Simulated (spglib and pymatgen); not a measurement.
# Mn3SnH in Pm-3m

Space group Pm-3m (No. 221); a = b = c = 4.0039 Å, α = β = γ = 90.00°

```
atom  site  symmetry       x       y       z
----  ----  --------  ------  ------  ------
Mn      3d    4/mm.m  0.0000  0.0000  0.5000
Sn      1b      m-3m  0.5000  0.5000  0.5000
H       1a      m-3m  0.0000  0.0000  0.0000
```

Task: Do the factor-group analysis of the Γ-point phonons.

Result: Point group m-3m, 5 atoms in the primitive cell, 15 modes. Γ = 4T1u + T2u. Acoustic: T1u. IR active: 3T1u. Raman active: none. Silent: T2u. (Labels as in phonopy's character tables, standard setting.)

The structure is the DFT-relaxed one (GGA, GGA+U or r2SCAN) of Materials Project entry mp-1210555. Worked out with spglib and pymatgen to 0.01 Å.
